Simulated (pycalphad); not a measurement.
Computed with pycalphad from the COST 507 light-alloy database (1999), at 1 atm. No gas phase is included, though pure Mg would boil below 1327 °C. The database dates from 1999; later assessments differ in places, in temperatures and in the compounds included. Diffusion is slow at the low end, where real alloys seldom reach equilibrium.

## Mg-7.38Al-6.87Li (at.%): equilibrium cooling sequence

| T (°C) | phases above | phases below |
|---|---|---|
| 593.4 | liquid | hcp + liquid |
| 458.5 | hcp + liquid | hcp |
| 377.8 | hcp | ALLI + hcp |

Changes were sought between steps of 40 K, so a narrower field can be missed.

Database names, with the compositions (at.%) that they take in these runs: ALLI: Al 49 Li 49 Mg 0-2.
